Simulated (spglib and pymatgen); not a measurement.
Space group C2/m (No. 12); a = 12.2082 Å, b = 3.4517 Å, c = 6.0821 Å, α = γ = 90.00°, β = 116.56°

| atom | site | symmetry | x | y | z |
|---|---|---|---|---|---|
| Fe | 2a | 2/m | 0.0000 | 0.0000 | 0.0000 |
| Fe | 4i | m | 0.2614 | 0.0000 | 0.3097 |
| Se | 4i | m | 0.3651 | 0.0000 | 0.0224 |
| Se | 4i | m | 0.1049 | 0.0000 | 0.4398 |

Describe the stacking of atomic layers parallel to (110) and the surface mesh of an ideal cut.

Surface mesh 6.082 Å × 6.343 Å, angle 115.5°, area 34.83 Å². The stacking repeats (up to a lateral shift) every 3.291 Å. Layers (atoms within 0.1 Å grouped), per mesh:

```json
[
 {"layer": "1", "height (Å)": "0.00", "atoms": "Se", "gap to next (Å)": "0.34"},
 {"layer": "2", "height (Å)": "0.34", "atoms": "Fe", "gap to next (Å)": "0.52"},
 {"layer": "3", "height (Å)": "0.86", "atoms": "Se", "gap to next (Å)": "0.35"},
 {"layer": "4", "height (Å)": "1.20", "atoms": "Fe", "gap to next (Å)": "0.35"},
 {"layer": "5", "height (Å)": "1.55", "atoms": "Se", "gap to next (Å)": "0.52"},
 {"layer": "6", "height (Å)": "2.06", "atoms": "Fe", "gap to next (Å)": "0.34"},
 {"layer": "7", "height (Å)": "2.40", "atoms": "Se", "gap to next (Å)": "0.89"}
]
```

The structure is the DFT-relaxed one (GGA, GGA+U or r2SCAN) of Materials Project entry mp-2780. Analysis: spglib and pymatgen, 0.01 Å.
